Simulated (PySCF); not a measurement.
Gas-phase reaction: WO2(OH)2 + F2O + 3 HF → WF5OH + 4 OH

Method: PySCF energies (xtb for GFN2) plus ideal-gas RRHO corrections (1 bar). † marks an energy on the PBE0/def2-TZVP geometry and frequencies; other levels use their own. MP2 and CCSD(T) freeze the core. Open shells (unrestricted): OH (multiplicity 2); the rest are closed-shell singlets. GFN2 has no spin-polarisation term. Spin-orbit splitting is ignored; it lowers the true energy and changes the entropy of OH. B3LYP is the form with VWN-RPA correlation. W: scalar-relativistic def2 core potential, no spin-orbit coupling. WF5OH: computed as isolated molecules; such fragments, hydroxides, amides, oligomers or adducts are transient or little studied in the gas. MP2 isn't extrapolated to the basis-set limit. CCSD(T) isn't extrapolated to the basis-set limit. Warning, large T1 diagnostic: WF5OH, WO2(OH)2 (CCSD(T)/def2-SVP†). Warning, point group unlike the PBE0 one: WF5OH, WO2(OH)2 (GFN2-xTB).

```tsv
level	ΔH°(298 K), kJ
B3LYP/def2-TZVP†	___
CCSD(T)/def2-SVP†	49
GFN2-xTB	-187
HF/def2-TZVP†	___
MP2/def2-TZVPP†	240
PBE/def2-SVP	___
PBE/def2-TZVP†	189
PBE0/def2-TZVP	___
r2SCAN/def2-TZVP†	50
ωB97M-V/def2-TZVP†	89
```

**Question.** Some entries are withheld; supply them.

**Answer.** 
- B3LYP/def2-TZVP†, ΔH°(298 K), kJ: 80
- HF/def2-TZVP†, ΔH°(298 K), kJ: -393
- PBE/def2-SVP, ΔH°(298 K), kJ: 131
- PBE0/def2-TZVP, ΔH°(298 K), kJ: 89
